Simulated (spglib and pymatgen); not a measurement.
## NdGe2Rh structure problem

Space group Cmcm (No. 63); a = c = 4.334 Å, b = 17.065 Å, α = β = γ = 90.00°

```
atom  site  symmetry       x       y       z
----  ----  --------  ------  ------  ------
Nd      4c       m2m  0.0000  0.1087  0.7500
Ge      4c       m2m  0.0000  0.5406  0.2500
Ge      4c       m2m  0.0000  0.2505  0.2500
Rh      4c       m2m  0.0000  0.6804  0.2500
```

Task: Which lines does a powder of this crystal give with Cu Kα radiation (λ = 1.54184 Å)?

Result: Simulated powder pattern, Cu Kα, λ = 1.54184 Å (kinematic, ideal powder, no thermal factors, no anomalous dispersion; the 30 strongest lines at most, above 1 %, up to 2θ = 90°):

```json
[
 {"2θ (°)": "10.37", "I/Imax (%)": "18", "hkl": "(020)"},
 {"2θ (°)": "29.38", "I/Imax (%)": "13", "hkl": "(041)"},
 {"2θ (°)": "29.61", "I/Imax (%)": "45", "hkl": "(111)"},
 {"2θ (°)": "33.21", "I/Imax (%)": "100", "hkl": "(131)"},
 {"2θ (°)": "33.42", "I/Imax (%)": "59", "hkl": "(150)"},
 {"2θ (°)": "37.84", "I/Imax (%)": "40", "hkl": "(061)"},
 {"2θ (°)": "39.52", "I/Imax (%)": "13", "hkl": "(151)"},
 {"2θ (°)": "41.68", "I/Imax (%)": "82", "hkl": "(200)+(002)"},
 {"2θ (°)": "47.51", "I/Imax (%)": "16", "hkl": "(081)"},
 {"2θ (°)": "47.67", "I/Imax (%)": "8.5", "hkl": "(171)"},
 {"2θ (°)": "51.81", "I/Imax (%)": "4.9", "hkl": "(241)"},
 {"2θ (°)": "52.69", "I/Imax (%)": "18", "hkl": "(190)"},
 {"2θ (°)": "54.44", "I/Imax (%)": "28", "hkl": "(152)"},
 {"2θ (°)": "57.12", "I/Imax (%)": "5.0", "hkl": "(191)"},
 {"2θ (°)": "57.54", "I/Imax (%)": "23", "hkl": "(261)"},
 {"2θ (°)": "58.09", "I/Imax (%)": "3.4", "hkl": "(0 10 1)"},
 {"2θ (°)": "60.41", "I/Imax (%)": "27", "hkl": "(202)"},
 {"2θ (°)": "65.01", "I/Imax (%)": "12", "hkl": "(281)"},
 {"2θ (°)": "67.69", "I/Imax (%)": "12", "hkl": "(1 11 1)"},
 {"2θ (°)": "68.71", "I/Imax (%)": "7.5", "hkl": "(311)+(113)"},
 {"2θ (°)": "69.33", "I/Imax (%)": "15", "hkl": "(192)"},
 {"2θ (°)": "70.70", "I/Imax (%)": "22", "hkl": "(331)+(133)"},
 {"2θ (°)": "70.82", "I/Imax (%)": "6.3", "hkl": "(350)"},
 {"2θ (°)": "73.53", "I/Imax (%)": "5.5", "hkl": "(063)"},
 {"2θ (°)": "74.62", "I/Imax (%)": "3.7", "hkl": "(351)+(153)"},
 {"2θ (°)": "78.47", "I/Imax (%)": "5.9", "hkl": "(0 14 0)"},
 {"2θ (°)": "80.37", "I/Imax (%)": "3.3", "hkl": "(371)+(173)"},
 {"2θ (°)": "84.26", "I/Imax (%)": "4.6", "hkl": "(390)"},
 {"2θ (°)": "85.68", "I/Imax (%)": "7.8", "hkl": "(352)"},
 {"2θ (°)": "88.26", "I/Imax (%)": "7.1", "hkl": "(263)"}
]
```

Coordinates from mp-1087501 of the Materials Project (computed, not measured). (spglib and pymatgen; tolerance 0.01 Å.)
